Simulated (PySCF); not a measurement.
Gas-phase reaction: Si2O2 + 4 SiH3 + 2 O2 → 6 H2SiO

Energies from PySCF, thermal terms from the rigid-rotor harmonic-oscillator model, ideal gas at 1 bar. † marks an energy on the PBE0/def2-TZVP geometry and frequencies; other levels use their own. CCSD(T) freezes the core. 6-31G* has spherical d functions here. Open shells (unrestricted): SiH3 (multiplicity 2), O2 (multiplicity 3); the rest are closed-shell singlets. B3LYP is the form with VWN-RPA correlation. Si2O2, H2SiO: computed as isolated molecules; such fragments, hydroxides, amides, oligomers or adducts are transient or little studied in the gas. CCSD(T) isn't extrapolated to the basis-set limit; its ΔH°(298 K) is -747.0 kJ in def2-SVP and -915.2 kJ in def2-TZVPP. The harmonic model lacks anharmonicity and excited electronic states, which grow with temperature; levels with a mode under 35 cm⁻¹ are left out. Warning, large T1 diagnostic: H2SiO (CCSD(T)/def2-TZVPP†).

ΔH° and ΔS° at 298 K: B3LYP/6-31G* -765 kJ, -140 J/K; B3LYP/def2-TZVP† -886 kJ, -138 J/K; CCSD(T)/def2-TZVPP† -915 kJ, -138 J/K; HF/6-31G* -433 kJ, -140 J/K.

Question: With the heat capacities included, give log10 K (1 bar) at 500, 1200, 1600, 1800, 2000 K from B3LYP/6-31G*, B3LYP/def2-TZVP†, CCSD(T)/def2-TZVPP†, HF/6-31G*.

Answer: 
```
T (K)  B3LYP/6-31G*  B3LYP/def2-TZVP†  CCSD(T)/def2-TZVPP†  HF/6-31G*
-----  ------------  ----------------  -------------------  ---------
500            72.5              85.3                 88.3       37.8
1200           25.6              31.0                 32.3       11.1
1600           17.3              21.4                 22.3        6.3
1800           14.5              18.1                 19.0        4.7
2000           12.3              15.6                 16.3        3.5
```
